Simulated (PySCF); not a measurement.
Gas-phase reaction: 2 GeH2F2 ⇌ GeH3F + GeHF3

Computed with PySCF and rigid-rotor harmonic-oscillator thermochemistry at 1 bar. † marks an energy on the PBE0/def2-TZVP geometry and frequencies; other levels use their own. All species are closed-shell singlets. B3LYP is the form with VWN-RPA correlation. Ge: all electrons, no relativistic terms. GeH2F2, GeHF3: computed as isolated molecules; such fragments, hydroxides, amides, oligomers or adducts are transient or little studied in the gas. The harmonic model lacks anharmonicity and excited electronic states, which grow with temperature; levels with a mode under 35 cm⁻¹ are left out.

```tsv
level	ΔE electronic, kJ	ΔH°(298 K), kJ	ΔS°(298 K), J/K	ΔG°(2500 K), kJ
B3LYP/def2-TZVP†	4	3	-8	21
PBE0/def2-SVP†	3	2	-8	21
PBE0/def2-TZVP	2	1	-8	19
r2SCAN/def2-TZVP†	1	0	-8	18
ωB97X-V/def2-TZVP†	2	1	-8	19
```
ΔH° is lowest at r2SCAN/def2-TZVP† and highest at B3LYP/def2-TZVP†. No reference value is set beside these.
